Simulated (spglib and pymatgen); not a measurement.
```cif
data_CuGe4Ho2O12
_chemical_formula_sum 'Ho2 Cu1 Ge4 O12'
_space_group_name_H-M_alt 'P-1'
_space_group_IT_number 2
_space_group_name_Hall '-P 1'
_cell_length_a 4.99271
_cell_length_b 7.25955
_cell_length_c 7.98451
_cell_angle_alpha 66.396
_cell_angle_beta 86.943
_cell_angle_gamma 76.854
loop_
_atom_site_label
_atom_site_type_symbol
_atom_site_symmetry_multiplicity
_atom_site_Wyckoff_symbol
_atom_site_fract_x
_atom_site_fract_y
_atom_site_fract_z
_atom_site_occupancy
Ho1 Ho 2 i 0.04580 0.76960 0.45120 1
Cu1 Cu 1 a 0.00000 0.00000 0.00000 1
Ge1 Ge 2 i 0.46030 0.16760 0.22550 1
Ge2 Ge 2 i 0.58230 0.61630 0.20460 1
O1 O 2 i 0.22480 0.06670 0.38920 1
O2 O 2 i 0.20570 0.42480 0.61080 1
O3 O 2 i 0.58450 0.34200 0.29460 1
O4 O 2 i 0.26800 0.31230 0.01230 1
O5 O 2 i 0.25720 0.77670 0.19430 1
O6 O 2 i 0.24770 0.00810 0.79630 1
```

**Question.** Do the factor-group analysis of the Γ-point phonons.

**Answer.** Point group -1, 19 atoms in the primitive cell, 57 modes. Γ = 27Ag + 30Au. Acoustic: 3Au. IR active: 27Au. Raman active: 27Ag. Silent: none. (Labels as in phonopy's character tables, standard setting.)

Structure: Materials Project mp-16056, relaxed with DFT. Worked out with spglib and pymatgen to 0.01 Å.
